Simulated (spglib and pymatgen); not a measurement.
```yaml
crystal:
  lattice:
    - [-3.99335, 3.99335, 5.85494]
    - [3.99335, -3.99335, 5.85494]
    - [3.99335, 3.99335, -5.85494]
  atoms:
    - { symbol: Nd, position: [0.75000, 0.75000, 0.00000] }
    - { symbol: Nd, position: [0.25000, 0.25000, 0.00000] }
    - { symbol: Ga, position: [0.05369, 0.55369, 0.85984] }
    - { symbol: Ga, position: [0.94631, 0.44631, 0.14016] }
    - { symbol: Ga, position: [0.55369, 0.69385, 0.50000] }
    - { symbol: Ga, position: [0.44631, 0.30615, 0.50000] }
    - { symbol: Ga, position: [0.69385, 0.19385, 0.14016] }
    - { symbol: Ga, position: [0.30615, 0.80615, 0.85984] }
    - { symbol: Ga, position: [0.19385, 0.05369, 0.50000] }
    - { symbol: Ga, position: [0.80615, 0.94631, 0.50000] }
    - { symbol: Co, position: [0.06123, 0.19812, 0.25935] }
    - { symbol: Co, position: [0.93877, 0.80188, 0.74065] }
    - { symbol: Co, position: [0.19812, 0.93877, 0.13689] }
    - { symbol: Co, position: [0.80188, 0.06123, 0.86311] }
    - { symbol: Co, position: [0.43877, 0.69812, 0.13689] }
    - { symbol: Co, position: [0.56123, 0.30188, 0.86311] }
    - { symbol: Co, position: [0.30188, 0.43877, 0.74065] }
    - { symbol: Co, position: [0.69812, 0.56123, 0.25935] }
    - { symbol: Co, position: [0.43927, 0.93927, 0.72660] }
    - { symbol: Co, position: [0.56073, 0.06073, 0.27340] }
    - { symbol: Co, position: [0.93927, 0.21267, 0.50000] }
    - { symbol: Co, position: [0.06073, 0.78733, 0.50000] }
    - { symbol: Co, position: [0.21267, 0.71267, 0.27340] }
    - { symbol: Co, position: [0.78733, 0.28733, 0.72660] }
    - { symbol: Co, position: [0.71267, 0.43927, 0.50000] }
    - { symbol: Co, position: [0.28733, 0.56073, 0.50000] }
    - { symbol: Co, position: [0.00000, 0.50000, 0.50000] }
    - { symbol: Co, position: [0.50000, 0.00000, 0.50000] }
```

Task: Write the same structure as an XYZ file.

Result: 
```xyz
28
Lattice="-3.9933 3.9933 5.8549 3.9933 -3.9933 5.8549 3.9933 3.9933 -5.8549" Properties=species:S:1:pos:R:3 pbc="T T T"
Nd     0.0000     0.0000     8.7824
Nd     0.0000     0.0000     2.9275
Ga     5.4303     1.4370    -1.4781
Ga    -1.4370     2.5564     7.3331
Ga     2.5564     1.4370     4.3768
Ga     1.4370     2.5564     1.4781
Ga    -1.4370     2.5564     4.3768
Ga     5.4303     1.4370     1.4781
Ga     1.4370     2.5564    -1.4781
Ga     2.5564     1.4370     7.3331
Co     1.5823     0.4890     0.0000
Co     2.4110     3.5043     5.8549
Co     3.5043    -2.4110     5.8549
Co     0.4890     6.4044     0.0000
Co     1.5823    -0.4890     5.8549
Co     2.4110     4.4824     0.0000
Co     3.5043     2.4110     0.0000
Co     0.4890     1.5823     5.8549
Co     4.8982     0.9049     3.8171
Co    -0.9049     3.0885     2.0379
Co    -0.9049     4.8982     3.8171
Co     4.8982    -0.9049     2.0379
Co     3.0885    -0.9049     3.8171
Co     0.9049     4.8982     2.0379
Co     0.9049     3.0885     3.8171
Co     3.0885     0.9049     2.0379
Co     3.9933     0.0000     0.0000
Co     0.0000     3.9933     0.0000
```

The structure is the DFT-relaxed one (GGA, GGA+U or r2SCAN) of Materials Project entry mp-1193230. Worked out with spglib and pymatgen to 0.01 Å.
